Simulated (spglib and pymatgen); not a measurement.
# Tl(CoSe)$_{2}$: one structure

```
Tl(CoSe)2
1.0
   -1.93231     1.93231     6.81051
    1.93231    -1.93231     6.81051
    1.93231     1.93231    -6.81051
Tl Co Se
1 2 2
Direct
  0.00000   0.00000   0.00000
  0.75000   0.25000   0.50000
  0.25000   0.75000   0.50000
  0.65291   0.65291   0.00000
  0.34709   0.34709   0.00000
```

**Question.** Give the reciprocal lattice vectors (with 2π) and the volume of the Brillouin zone.

**Answer.** rows in 1/Å:
```
0.0000  1.6258  0.4613
1.6258  0.0000  0.4613
1.6258  1.6258  0.0000
```

Zone volume 2.439 Å⁻³.

**Question.** How many irreducible k-points remain of a Γ-centred 12×12×12 mesh, with time reversal?

**Answer.** 163 of 1728.

Structure: Materials Project mp-4475, relaxed with DFT. By spglib and pymatgen, symprec 0.01 Å.
